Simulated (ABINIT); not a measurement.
A self-consistent single point of Rh (Fm-3m, 1 atom in the cell) with ABINIT

Method: PBE, norm-conserving pseudopotentials (PseudoDojo nc-sr-05 PBE standard) (plane waves; ABINIT 10.0.3).

This input was run:

```
# Rh, PseudoDojo nc-sr-05 PBE standard
pp_dirpath "./"
pseudos "Rh.upf"
acell 3*1.0
rprim
        -0.0000000000    3.6084320350    3.6084320350
         3.6084320350   -0.0000000000    3.6084320350
         3.6084320350    3.6084320350   -0.0000000000
natom 1
ntypat 1
znucl 45
typat 1
xcart
         0.0000000000    0.0000000000    0.0000000000
      Angstrom
ecut 44
ixc 11
occopt 3
tsmear 0.00367493
nband 14
kptopt 1
ngkpt 9 9 9
nshiftk 1
shiftk 0 0 0
nstep 60
toldfe 1.0e-09
prtwf 0
prtden 0
enunit 1
```

Output (repeated stretches shortened):

```
 Symmetries : space group Fm -3 m (#225); Bravais cF (face-center cubic)

 -outvars: echo values of preprocessed input variables --------
            acell      1.0000000000E+00  1.0000000000E+00  1.0000000000E+00 Bohr
             ecut      4.40000000E+01 Hartree
           enunit           1
              ixc          11
         kptrlatt        9    0    0      0    9    0      0    0    9
          kptrlen      4.59278417E+01
            natom           1
            nband          14
            ngfft          32      32      32
             nkpt          35
            nstep          60
             nsym          48
           ntypat           1
           occopt           3
            rprim     -0.0000000000E+00  3.6084320350E+00  3.6084320350E+00
                       3.6084320350E+00 -0.0000000000E+00  3.6084320350E+00
                       3.6084320350E+00  3.6084320350E+00 -0.0000000000E+00
          spgroup         225
           toldfe      1.00000000E-09 Hartree
           tsmear      3.67493000E-03 Hartree
            typat      1
            znucl       45.00000

== DATASET  1 ==================================================================

 Exchange-correlation functional for the present dataset will be:
  GGA: Perdew-Burke-Ernzerhof functional - ixc=11
 Citation for XC functional:
  J.P.Perdew, K.Burke, M.Ernzerhof, PRL 77, 3865 (1996)

 Real(R)+Recip(G) space primitive vectors, cartesian coordinates (Bohr,Bohr^-1):
 R(1)=  0.0000000  3.6084320  3.6084320  G(1)= -0.1385643  0.1385643  0.1385643
 R(2)=  3.6084320  0.0000000  3.6084320  G(2)=  0.1385643 -0.1385643  0.1385643
 R(3)=  3.6084320  3.6084320  0.0000000  G(3)=  0.1385643  0.1385643 -0.1385643
 Unit cell volume ucvol=  9.3969212E+01 bohr^3
 Angles (23,13,12)=  6.00000000E+01  6.00000000E+01  6.00000000E+01 degrees

 getcut: wavevector=  0.0000  0.0000  0.0000  ngfft=  32  32  32
         ecut(hartree)=     44.000   => boxcut(ratio)=   2.10003

12 -101130 2 -1 1568                          pspcod,pspxc,lmax,lloc,mmax
     nproj     2     2     2

   3.63592509E+02                                ecore*ucvol(ha*bohr**3)

_setup2: Arith. and geom. avg. npw (full set) are    1310.465    1310.450

--- !BeginCycle
solver: {iscf: 7, nstep: 60, nline: 4, wfoptalg: 0, }
tolerances: {toldfe: 1.00E-09, }
...

     iter   Etot(hartree)      deltaE(h)  residm     vres2
 ETOT  1  -117.22110225544    -1.172E+02 3.387E-01 1.364E+02
 ETOT  2  -117.25658413676    -3.548E-02 1.070E-02 1.435E+02
 ETOT  3  -117.28960794005    -3.302E-02 5.015E-03 1.397E-02
 ETOT  4  -117.28961396699    -6.027E-06 9.343E-04 4.705E-04
 ETOT  5  -117.28961404280    -7.581E-08 3.214E-04 2.076E-06
 ETOT  6  -117.28961404293    -1.241E-10 8.579E-05 1.180E-07
 ETOT  7  -117.28961404295    -2.045E-11 3.085E-05 4.524E-11

 At SCF step    7, etot is converged :
  for the second time, diff in etot=  2.045E-11 < toldfe=  1.000E-09

 Cartesian components of stress tensor (hartree/bohr^3)
  sigma(1 1)= -1.01203810E-04  sigma(3 2)=  0.00000000E+00
  sigma(2 2)= -1.01203810E-04  sigma(3 1)=  0.00000000E+00
  sigma(3 3)= -1.01203810E-04  sigma(2 1)=  0.00000000E+00

 ----iterations are completed or convergence reached----

 reduced coordinates (array xred) for    1 atoms
       0.000000000000      0.000000000000      0.000000000000
 cartesian forces (eV/Angstrom) at end:
    1     -0.00000000000000    -0.00000000000000    -0.00000000000000
 frms,max,avg= 0.0000000E+00 0.0000000E+00   0.000E+00  0.000E+00  0.000E+00 e/A
 length scales=  1.000000000000  1.000000000000  1.000000000000 bohr
              =  0.529177208590  0.529177208590  0.529177208590 angstroms
 Fermi (or HOMO) energy (eV) =  16.04761   Average Vxc (eV)= -14.27851
 Eigenvalues (   eV  ) for nkpt=  35  k points:
 kpt#   1, nband= 14, wtk=  0.00137, kpt=  0.0000  0.0000  0.0000 (reduced coord)
 -62.76846  -30.24900  -30.24900  -30.24900    8.23636   13.08653   13.08653   13.08653
  15.12796   15.12796   32.28224   37.61810   37.61810   37.61810
 prteigrs : prtvol=0 or 1, do not print more k-points.

--- !EnergyTerms
comment             : Components of total free energy in Hartree
kinetic             :  3.87751290858272E+01
hartree             :  1.90871863630139E+01
xc                  : -1.89178255689605E+01
Ewald energy        : -9.18006163457426E+01
psp_core            :  3.86927272466790E+00
local_psp           : -7.54500617904914E+01
non_local_psp       :  7.14888637357992E+00
internal            : -1.17288029158106E+02
'-kT*entropy'       : -1.58488484241281E-03
total_energy        : -1.17289614042948E+02
total_energy_eV     : -3.19161271051391E+03
band_energy         : -7.03694564183899E+00
...

-Cartesian components of stress tensor (GPa)         [Pressure=  2.9775E+00 GPa]
- sigma(1 1)= -2.97751839E+00  sigma(3 2)=  0.00000000E+00
- sigma(2 2)= -2.97751839E+00  sigma(3 1)=  0.00000000E+00
- sigma(3 3)= -2.97751839E+00  sigma(2 1)=  0.00000000E+00

 Calculation completed.
```

The run converged in 7 iterations.

The starting cell has typed, rounded lattice constants, without a prior relaxation at this level. Its lattice was rescaled by up to half a per cent. Spin polarisation is off.
